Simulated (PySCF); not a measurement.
Gas-phase reaction: SnO + H2O → SnH2 + 2 O

Computed with PySCF (xtb for GFN2) and rigid-rotor harmonic-oscillator thermochemistry at 1 bar. † marks an energy on the PBE0/def2-TZVP geometry and frequencies; other levels use their own. MP2 freezes the core. Open shells (unrestricted): O (multiplicity 3); the rest are closed-shell singlets. GFN2 has no spin-polarisation term. Spin-orbit splitting is ignored; it lowers the true energy and changes the entropy of O. Sn: scalar-relativistic def2 core potential, no spin-orbit coupling. SnH2: computed as isolated molecules; such fragments, hydroxides, amides, oligomers or adducts are transient or little studied in the gas. MP2 isn't extrapolated to the basis-set limit.

MP2/def2-TZVPP† gives ΔH°(298 K) = 1021 kJ.

**Question.** What do PBE0/def2-QZVP†, PBE/def2-SVP, GFN2-xTB give?

**Answer.** PBE0/def2-QZVP†: 918 kJ; PBE/def2-SVP: 968 kJ; GFN2-xTB: 1544 kJ. For scale, ΔH°(298 K) is 1021 kJ at this level, 912 kJ at ωB97M-V/def2-TZVP†, and runs from 416 to 1544 kJ over the 18 levels computed.
